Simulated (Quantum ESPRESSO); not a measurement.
**Predicting one run from its neighbours: the energy against the cutoff, Si (R-3m, 2 atoms in the cell)**

```
CELL_PARAMETERS angstrom
      0.00000     2.70735     2.70735
      2.70735     0.00000     2.70735
      2.70735     2.70735     0.00000
ATOMIC_POSITIONS crystal
  Si 0.00533 0.00533 0.00533
  Si 0.25000 0.25000 0.25000
```

Level of theory: PBEsol, PseudoDojo standard norm-conserving (PBESOL) pseudopotentials (plane waves; Quantum ESPRESSO 7.5).

Base settings: ecutwfc = 40 Ry; occupations = smearing; smearing = fd; degauss = 0.000734986 Ry; potentials = {Si: Si.upf}; K_POINTS = automatic 8 8 8 0 0 0; conv_thr = 1e-09 Ry; mixing_beta = 0.5.

The last step of the ladder, which sets the zero, is ecutwfc = 96 Ry.

The starting cell has typed, rounded lattice constants, without a prior relaxation at this level. Its lattice was rescaled by up to half a per cent. One atom was moved a little off its site on purpose.

An empirical form for the window shown: the miss falls exponentially with the largest wave vector, which goes as √cutoff: ln(ΔF) = a + b·√cutoff.

| ecutwfc | √cutoff (√Ry) | F less the last step's (meV/atom) | ln of it |
|---|---|---|---|
| 14 Ry | 3.742 | 118.56 | 4.775 |
| 16 Ry | 4.000 | ? | ? |
| 18 Ry | 4.243 | 27.67 | 3.320 |
| 20 Ry | 4.472 | 14.38 | 2.666 |
| 22 Ry | 4.690 | 7.13 | 1.964 |

Q: Fit the line to the 4 rows given and predict the withheld one.

A: Means: x̄ = 4.2868, ȳ = 3.1813. Σ(x − x̄)(y − ȳ) = -1.461 and Σ(x − x̄)² = 0.4956, so b = -2.947 and a = ȳ − b·x̄ = 15.814; ΔF halves for each 0.24 in √cutoff. The largest residual of the fitted rows is 0.031. At x = 4.000 the line gives 4.026, that is 56.0 meV/atom. The run gave 54.84 meV/atom, a miss of 1.16 meV/atom (2 %). The table is a window of a longer ladder. The rows were chosen because the form fits them, the withheld one included, so this shows the method and is no test of the form.

Left out of this page: 10 runs of the series outside the window shown, repeating another row's setting, or not comparable.
